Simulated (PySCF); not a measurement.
Gas-phase reaction: Sb2 + 6 F = 2 SbF3

Computed with PySCF (xtb for GFN2) and rigid-rotor harmonic-oscillator thermochemistry at 1 bar. † marks an energy on the PBE0/def2-TZVP geometry and frequencies; other levels use their own. MP2 and CCSD(T) freeze the core. Open shells (unrestricted): F (multiplicity 2); the rest are closed-shell singlets. GFN2 has no spin-polarisation term. Spin-orbit splitting is ignored; it lowers the true energy and changes the entropy of F. Sb: scalar-relativistic def2 core potential, no spin-orbit coupling. MP2 isn't extrapolated to the basis-set limit. CCSD(T) isn't extrapolated to the basis-set limit.

```json
[
 {"level": "BLYP/def2-TZVP†", "ΔH°(298 K), kJ": "[?]"},
 {"level": "CCSD(T)/def2-SVP†", "ΔH°(298 K), kJ": "-2036"},
 {"level": "CCSD(T)/def2-TZVPP†", "ΔH°(298 K), kJ": "-2271"},
 {"level": "GFN2-xTB", "ΔH°(298 K), kJ": "[?]"},
 {"level": "MP2/def2-TZVPP†", "ΔH°(298 K), kJ": "-2412"},
 {"level": "PBE/def2-TZVP†", "ΔH°(298 K), kJ": "[?]"},
 {"level": "PBE0/def2-SVP†", "ΔH°(298 K), kJ": "-2185"},
 {"level": "PBE0/def2-TZVP", "ΔH°(298 K), kJ": "-2324"},
 {"level": "r2SCAN/def2-TZVP†", "ΔH°(298 K), kJ": "[?]"},
 {"level": "ωB97X-V/def2-TZVP†", "ΔH°(298 K), kJ": "-2431"}
]
```

Some entries are withheld; supply them.


- BLYP/def2-TZVP†, ΔH°(298 K), kJ: -2430
- GFN2-xTB, ΔH°(298 K), kJ: -2388
- PBE/def2-TZVP†, ΔH°(298 K), kJ: -2487
- r2SCAN/def2-TZVP†, ΔH°(298 K), kJ: -2404
